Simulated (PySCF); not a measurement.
Gas-phase reaction: MgH2 = Mg + H2

Computed with PySCF and rigid-rotor harmonic-oscillator thermochemistry at 1 bar. † marks an energy on the PBE0/def2-TZVP geometry and frequencies; other levels use their own. MP2 freezes the core. All species are closed-shell singlets. For Mg the outer core is correlated in a valence basis, which is rough. MgH2: computed as isolated molecules; such fragments, hydroxides, amides, oligomers or adducts are transient or little studied in the gas. MP2 isn't extrapolated to the basis-set limit.

PBE0/def2-TZVP gives ΔH°(298 K) = -9 kJ.

Question: What do MP2/def2-SVP†, PBE0/def2-SVP†, HF/def2-TZVP† give?

Answer: MP2/def2-SVP†: -8 kJ; PBE0/def2-SVP†: 0 kJ; HF/def2-TZVP†: -15 kJ. For scale, ΔH°(298 K) is -9 kJ at this level, -12 kJ at ωB97M-V/def2-TZVP†, and runs from -32 to 284 kJ over the 20 levels computed († marks an energy on the PBE0/def2-TZVP geometry).
